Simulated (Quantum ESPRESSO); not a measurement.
# Changing the functional: RPBE, GBRV ultrasoft, PBE files against PBE, 14 surfaces

How far does the work function move when only the functional is swapped on fixed atoms, and is the shift the same for all surfaces?

Set-up. Quantum ESPRESSO 7.5 (pw.x, pp.x): slabs at the tabulated lattice constant, outer layers relaxed under PBE by the unnamed code (PAW) or by pw.x, 16 to 19 Å of vacuum, cold smearing of 0.02 Ry, SCF threshold 1e-7 Ry, k-spacings of 0.17 to 0.35 Å⁻¹ (2π included); slabs of magnetic metals were started with moments, and † marks those that keep one. The work function is the vacuum level of the electrostatic potential less the Fermi level. Covered slabs use open boundaries (ESM, bc1). The reference is PBE with GBRV ultrasoft files; atoms and mesh stay. The files were made under PBE and input_dft overrides the functional.

The runs side by side:

```
                            surface  PBE, GBRV (eV)  RPBE, GBRV ultrasoft, PBE files (eV)  shift (eV)  cutoff (Ry), new and old  CPU time, new over old
                 Ti(0001), 6 layers            4.41                                  4.31       −0.10                    40, 40                     1.0
                  Ag(111), 5 layers            4.53                                  4.33       −0.20                    40, 40                     1.1
      Y(0001), 4 layers + Cl on fcc            4.58                                  4.50       −0.08                    40, 40                     1.3
                  Ta(110), 5 layers            4.78                                  4.66       −0.12                    40, 40                     1.1
               Co(0001), 6 layers †            4.93                                  4.77       −0.16                    40, 40                     1.0
                 Re(0001), 6 layers            4.96                                  4.81       −0.15                    40, 40                     0.8
                  Ir(110), 7 layers            5.00                                  4.84       −0.16                    40, 40                     1.0
       Rh(111), 5 layers + H on hcp            5.18                                  5.09       −0.09                    40, 40                     1.0
   Ir(100), 5 layers + Au on hollow            5.24                                  5.05       −0.18                    40, 40                     0.8
      Ba(100), 5 layers + Au on top            5.34                                  5.22       −0.12                    40, 40                     0.9
     Os(0001), 4 layers + Pt on hcp            5.43                                  5.25       −0.17                    40, 40                     0.6
                  Pt(111), 5 layers            5.74                                  5.57       −0.17                    40, 40                     1.1
Ta(110), 5 layers + C on longbridge            6.05                                  5.97       −0.09                    40, 40                     1.0
Na(110), 5 layers + P on longbridge            6.14                                  6.07       −0.07                    40, 40                     1.2
```

What this shows: The shift runs from −0.20 eV (Ag(111), 5 layers) to −0.07 eV (Na(110), 5 layers + P on longbridge), with a median of −0.13 eV. It is not rigid: the spread is 0.13 eV. The new level costs 1.0 times the reference's CPU time in the median.

**Limits.** Rows were grouped by their PBE work function; over all 31 surfaces run at this level the shift spans −0.20 to 0.00 eV. Runs that ended in another magnetic state than the reference are left out. Levels carry 0.01 to 0.02 eV of SCF slack. CPU times come from shared hosts of several kinds and are rough.

Wall times in the study that this comes from, which may hold more runs than are used here, on shared hosts:

| program | run | level | formula | atoms | k-mesh | cutoff | hardware | runs | wall time |
| --- | --- | --- | --- | --- | --- | --- | --- | --- | --- |
| Quantum ESPRESSO's pw.x | SCF | PBE | Ti; HRh5; Ir5Au | 6 | 10×10×1 to 12×12×1 | 40 Ry | 4 MPI ranks of Arm Neoverse V1 | 5 | 63 s to 15 min each |
| Quantum ESPRESSO's pp.x | post-processing | PBE | Ti; HRh5; Ir5Au | 6 | – | – | 4 MPI ranks of Arm Neoverse V1 | 3 | 0.93 to 1.2 s each |
| Quantum ESPRESSO's pw.x | SCF | RPBE | Ti; HRh5; Ir5Au | 6 | 10×10×1 to 12×12×1 | 40 Ry | 4 MPI ranks of Arm Neoverse V1 | 3 | 64 s to 2.1 min each |
| Quantum ESPRESSO's pp.x | post-processing | RPBE | Ti | 6 | – | – | 4 MPI ranks of Arm Neoverse V1 | 1 | 0.85 s |
| Quantum ESPRESSO's pw.x | SCF | PBE | various | 5 to 6 | 8×8×1 to 12×12×1 | 40 Ry | 4 MPI ranks of Arm Neoverse V2 | 6 | 40 s to 3 min each |
| Quantum ESPRESSO's pp.x | post-processing | PBE | various | 5 to 6 | – | – | 4 MPI ranks of Arm Neoverse V2 | 4 | 0.75 to 1.1 s each |
| Quantum ESPRESSO's pw.x | SCF | RPBE | various | 5 to 6 | 8×8×1 to 12×12×1 | 40 Ry | 4 MPI ranks of Arm Neoverse V2 | 4 | 42 s to 2.1 min each |
| Quantum ESPRESSO's pp.x | post-processing | RPBE | Ag; Ta | 5 | – | – | 4 MPI ranks of Arm Neoverse V2 | 2 | 0.77 to 0.85 s each |
| Quantum ESPRESSO's pw.x | SCF | PBE | Y4Cl | 5 | 6×6×1 | 40 Ry | 2 MPI ranks of Arm Neoverse V2 | 2 | 1.9 to 2.2 min each |
| Quantum ESPRESSO's pp.x | post-processing | PBE | Y4Cl | 5 | – | – | 2 MPI ranks of Arm Neoverse V2 | 1 | 1.2 s |
| Quantum ESPRESSO's pw.x | SCF | RPBE | Y4Cl | 5 | 6×6×1 | 40 Ry | 2 MPI ranks of Arm Neoverse V2 | 1 | 2.5 min |
| Quantum ESPRESSO's pw.x | SCF | PBE, spin-polarised | Co | 6 | 12×12×1 | 40 Ry | 8 MPI ranks of Arm Neoverse V2 | 1 | 67 s |
| Quantum ESPRESSO's pp.x | post-processing | PBE | Co; Ir | 6 to 7 | – | – | 8 MPI ranks of Arm Neoverse V2 | 2 | 0.76 to 0.82 s each |
| Quantum ESPRESSO's pw.x | SCF | RPBE, spin-polarised | Co | 6 | 12×12×1 | 40 Ry | 8 MPI ranks of Arm Neoverse V2 | 1 | 65 s |
| Quantum ESPRESSO's pp.x | post-processing | RPBE | Co; Ir | 6 to 7 | – | – | 8 MPI ranks of Arm Neoverse V2 | 2 | 0.76 to 0.84 s each |
| Quantum ESPRESSO's pw.x | SCF | PBE | Re; Pt; Ta5C | 5 to 6 | 10×10×1 to 12×12×1 | 40 Ry | 4 MPI ranks of Intel Xeon Platinum 8488C (Sapphire Rapids) | 4 | 33 s to 2.3 min each |
| Quantum ESPRESSO's pp.x | post-processing | PBE | Re; Pt; Ta5C | 5 to 6 | – | – | 4 MPI ranks of Intel Xeon Platinum 8488C (Sapphire Rapids) | 3 | 1.3 to 3.2 s each |
| Quantum ESPRESSO's pw.x | SCF | RPBE | Re; Pt; Ta5C | 5 to 6 | 10×10×1 to 12×12×1 | 40 Ry | 4 MPI ranks of Intel Xeon Platinum 8488C (Sapphire Rapids) | 3 | 36 s to 2.2 min each |
| Quantum ESPRESSO's pp.x | post-processing | RPBE | Re; Pt | 5 to 6 | – | – | 4 MPI ranks of Intel Xeon Platinum 8488C (Sapphire Rapids) | 2 | 1.3 to 2 s each |
| Quantum ESPRESSO's pw.x | SCF | PBE | Ir | 7 | 8×10×1 | 40 Ry | 8 MPI ranks of Arm Neoverse V2 | 1 | 59 s |
| Quantum ESPRESSO's pw.x | SCF | RPBE | Ir | 7 | 8×10×1 | 40 Ry | 8 MPI ranks of Arm Neoverse V2 | 1 | 58 s |
| Quantum ESPRESSO's pw.x | SCF | PBE | Ba5Au | 6 | 6×6×1 | 40 Ry | 4 MPI ranks of Intel Xeon Platinum 8259CL at 2.50GHz (Skylake/Cascade Lake) | 2 | 5.9 to 6.3 min each |
| Quantum ESPRESSO's pp.x | post-processing | PBE | Ba5Au | 6 | – | – | 4 MPI ranks of Intel Xeon Platinum 8259CL at 2.50GHz (Skylake/Cascade Lake) | 1 | 2.9 s |
| Quantum ESPRESSO's pw.x | SCF | RPBE | Ba5Au | 6 | 6×6×1 | 40 Ry | 4 MPI ranks of Intel Xeon Platinum 8259CL at 2.50GHz (Skylake/Cascade Lake) | 1 | 5.6 min |

Each time is that of one step. Some steps read the files of earlier runs, which need not all be listed here.

[Logs are printed without paths, hosts, clocks, repeated set-up lines and the standing remarks that a program may print on its own settings, such as how far it seeks lower states.]
